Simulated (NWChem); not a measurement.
```
          SMILES   formula       geometry optimised at
-  -------------  --------  --------------------------
A      C=C=C(F)F    C3H2F2               PBE0/def2-SVP
B      Br/C=C\Br   C2H2Br2  B3LYP/6-31G* (spherical d)
C         FC1CC1     C3H5F         PBE-D3(BJ)/def2-SVP
D  C1=NC[SiH2]O1  C2H5NOSi         PBE-D3(BJ)/def2-SVP
```

### Question
Rank by solvation free energy in water, lowest first, as NWChem gives it at PBE/def2-SVP with SMD on gas-phase geometries. Flexible species stand in one conformer each, which need not be the lowest.

### Answer
D (-3.6 kcal/mol), B (-1.2 kcal/mol), C (-0.4 kcal/mol), A (2.8 kcal/mol)
